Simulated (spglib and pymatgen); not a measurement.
## RbCaCl3: a form to analyse

Space group R3c, hexagonal axes (No. 161); a = b = 7.6080 Å, c = 18.2668 Å, α = β = 90.00°, γ = 120.00°

| atom | site | symmetry | x | y | z |
|---|---|---|---|---|---|
| Rb | 6a | 3. | 0.0000 | 0.0000 | 0.2580 |
| Ca | 6a | 3. | 0.0000 | 0.0000 | 0.0059 |
| Cl | 18b | 1 | 0.2272 | 0.3349 | 0.0882 |

Which lines does a powder of this crystal give with Cu Kα radiation (λ = 1.54184 Å)?

Simulated powder pattern, Cu Kα, λ = 1.54184 Å (kinematic, ideal powder, no thermal factors, no anomalous dispersion; the 30 strongest lines at most, above 1 %, up to 2θ = 90°):

```
2θ (°)  I/Imax (%)                      hkl
------  ----------  -----------------------
23.39           41               (1 1 -2 0)
23.71           49               (1 0 -1 4)
27.65           19               (1 1 -2 3)
28.81           57               (2 0 -2 2)
29.34           24                   (0006)
33.54          100               (0 2 -2 4)
36.41          6.3               (2 1 -3 1)
41.10           21               (3 0 -3 0)
41.29           27               (2 1 -3 4)
41.87           11               (0 1 -1 8)
47.82           24               (2 2 -4 0)
48.51           32               (2 0 -2 8)
50.17          7.5               (1 3 -4 1)
54.05          7.4               (1 3 -4 4)
54.52           11               (1 2 -3 8)
56.29          5.1               (3 1 -4 5)
57.10          8.2               (2 2 -4 6)
57.71          6.8              (0 2 -2 10)
59.67           10               (4 0 -4 4)
60.85          6.0               (0 0 0 12)
64.85          6.9               (4 1 -5 0)
64.99           13               (3 2 -5 4)
66.12          4.5              (1 1 -2 12)
70.49          6.1               (0 4 -4 8)
75.02          6.1               (0 5 -5 4)
75.42          8.1               (2 3 -5 8)
76.08          6.3  (0 3 -3 12)+(3 0 -3 12)
79.84          5.6               (2 4 -6 4)
80.88          9.7              (2 2 -4 12)
84.98          4.5               (5 0 -5 8)
```

The structure is the DFT-relaxed one (GGA, GGA+U or r2SCAN) of Materials Project entry mp-998324. By spglib and pymatgen, symprec 0.01 Å.
